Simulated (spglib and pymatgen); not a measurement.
**RbCdBr₃ in Pnma**

Space group Pnma (No. 62); a = 9.551 Å, b = 4.247 Å, c = 15.793 Å, α = 90.00°, β = 90.00°, γ = 90.00°

```
atom  site  symmetry       x       y       z
----  ----  --------  ------  ------  ------
Rb      4c       .m.  0.4310  0.2500  0.1738
Cd      4c       .m.  0.1648  0.2500  0.9446
Br      4c       .m.  0.2176  0.7500  0.2911
Br      4c       .m.  0.1690  0.2500  0.5046
Br      4c       .m.  0.0264  0.2500  0.1010
```

All Cd atoms are moved by 0.15 Å along [001], the rest is kept.

Problem. Give the symmetry of the changed crystal and its independent sites.

Solution. Orthorhombic, point group mm2 (order 4, from 8), Pearson symbol oP20. Sites in one of the equivalent settings:

Space group Pmn2₁ (No. 31); a = 4.2474 Å, b = 9.5509 Å, c = 15.7928 Å, α = 90.00°, β = 90.00°, γ = 90.00°

| atom | site | symmetry | x | y | z |
|---|---|---|---|---|---|
| Rb | 2a | m.. | 0.0000 | 0.6810 | 0.3262 |
| Rb | 2a | m.. | 0.0000 | 0.1810 | 0.1738 |
| Cd | 2a | m.. | 0.0000 | 0.4148 | 0.5459 |
| Cd | 2a | m.. | 0.5000 | 0.0852 | 0.4351 |
| Br | 2a | m.. | 0.5000 | 0.4676 | 0.2089 |
| Br | 2a | m.. | 0.0000 | 0.0324 | 0.7911 |
| Br | 2a | m.. | 0.0000 | 0.4190 | 0.9954 |
| Br | 2a | m.. | 0.5000 | 0.0810 | 0.0046 |
| Br | 2a | m.. | 0.0000 | 0.2764 | 0.3990 |
| Br | 2a | m.. | 0.0000 | 0.7764 | 0.1010 |

Structure: Materials Project mp-27400, relaxed with DFT. (spglib and pymatgen; tolerance 0.01 Å.)
